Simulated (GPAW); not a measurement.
Consider Ti3Ag (P4/mmm).

```
Ag Ti
1.0
     4.18700    0.00000    0.00000
     0.00000    4.18700    0.00000
     0.00000    0.00000    3.95000
Ag Ti
1 3
Direct
  0.00000 0.00000 0.00000
  0.50000 0.50000 0.00000
  0.50000 0.00000 0.50000
  0.00000 0.50000 0.50000
```

Absorber: atom 3, with 2 Ag at 2.88 Å, 4 Ti at 2.88 Å, 2 Ag at 2.88 Å and 4 Ti at 2.96 Å (distorted cuboctahedral, site symmetry mmm). Method: GPAW, revPBE, excited-electron core hole (neutral cell), 16-atom cell with 7.1 Å between holes, 5×5×5 k points, dipole transitions, Gaussian full width 0.94 eV up to 4 eV, rising linearly to 3.5 eV at 25 eV.

What does the Ti K edge look like?

Main maxima up to 30 eV above the zero (height): 0.6 eV (0.85), 2.8 eV (0.73), 4.9 eV (0.70), 12.6 eV (1.64), 18.3 eV (1.36) and 23.3 eV (0.90). A K edge sees empty p states. The weak features of the first eV are p character mixed into the empty d bands; the main 4p edge lies above them. The total-energy difference is 4983.65 eV. One term is added: -22.82 eV, since the hole is spin-paired here and a spin-polarised one costs that much less in the free atom (computed apart). The photon energy is then 4960.83 eV. The tabulated edge of the element is 4966 eV. The functional leaves an error of a few eV in such absolute values.

The Ti K spectrum (energy from the lowest empty level; intensity scaled to a mean of 1 over the first 20 eV; polarised curves are means over the symmetry-equivalent atoms):

```tsv
E (eV)	isotropic	ε ⊥ c	ε ∥ c
-2.0	0.00	0.00	0.00
-1.4	0.00	0.00	0.00
-0.8	0.03	0.03	0.02
-0.2	0.34	0.40	0.22
0.4	0.81	0.97	0.49
1.0	0.73	0.86	0.48
1.6	0.47	0.51	0.40
2.2	0.56	0.54	0.58
2.8	0.73	0.67	0.85
3.4	0.47	0.40	0.61
4.0	0.39	0.36	0.44
4.6	0.65	0.60	0.76
5.2	0.69	0.63	0.80
5.8	0.58	0.55	0.64
6.4	0.50	0.46	0.57
7.0	0.57	0.56	0.59
7.6	0.72	0.70	0.78
8.2	0.86	0.82	0.95
8.8	0.98	0.93	1.06
9.4	1.04	1.01	1.10
10.0	1.16	1.17	1.13
10.6	1.31	1.37	1.19
11.2	1.43	1.49	1.31
11.8	1.54	1.58	1.47
12.4	1.63	1.64	1.62
13.0	1.61	1.59	1.65
13.6	1.49	1.46	1.55
14.2	1.35	1.33	1.40
14.8	1.21	1.20	1.23
15.4	1.08	1.08	1.08
16.0	1.04	1.06	0.99
16.6	1.10	1.16	0.98
17.2	1.22	1.30	1.06
17.8	1.32	1.39	1.18
18.4	1.36	1.38	1.31
19.0	1.29	1.26	1.36
19.6	1.15	1.07	1.32
20.2	1.00	0.90	1.20
20.8	0.89	0.81	1.06
21.4	0.86	0.81	0.96
22.0	0.86	0.84	0.91
22.6	0.89	0.88	0.90
23.2	0.90	0.90	0.89
23.8	0.89	0.90	0.87
24.4	0.87	0.89	0.85
25.0	0.86	0.87	0.82
25.6	0.85	0.87	0.81
26.2	0.85	0.87	0.82
26.8	0.86	0.88	0.83
27.4	0.86	0.87	0.83
28.0	0.85	0.86	0.83
28.6	0.84	0.85	0.82
29.2	0.83	0.85	0.80
29.8	0.83	0.85	0.79
30.4	0.84	0.86	0.79
31.0	0.86	0.89	0.80
31.6	0.89	0.93	0.83
```

Quadrupole 1s→3d transitions, which feed the pre-edge, are not in the dipole spectrum. The crystal has 2 inequivalent Ti sites and not all are shown here, while a measurement adds them all. Lifetime broadening is put in by hand, and intensities beyond about 20 eV depend on it and on the partial waves. The structure is a published determination, not relaxed.

Measured cost of this study's runs, whether or not they are used above (GPAW, revPBE, Ti3Ag, cutoff 430 eV), all on 4 MPI ranks of Arm Neoverse V2, shared host:

| run | atoms | k-mesh | spectrum's k-mesh | empty bands | core hole | wall time |
| --- | --- | --- | --- | --- | --- | --- |
| SCF | 4 | 6×6×6 | – | – | – | 14 s |
| core-level spectrum | 16 | 4×4×4 | 5×5×5 | 227 | XCH | 17 min |

[Banner, clock and machine lines of the logs are left out without a mark of their own.]

[Logs are printed without paths, hosts, clocks, repeated set-up lines and the standing remarks that a program may print on its own settings, such as how far it seeks lower states.]

[Hosts, paths, dates, database ids (printed as entryN), source tags and the programs' standing remarks are cut or masked in the printed files.]

[Lists of maxima count a maximum above −3 eV only where it reaches 4 % of the highest in the window and stands out from its surroundings by 2 % of it (1.5 % where it reaches 55 %); shoulders and weaker maxima are passed over, and of the rest the first, up to two pre-edge ones and the few strongest are named.]
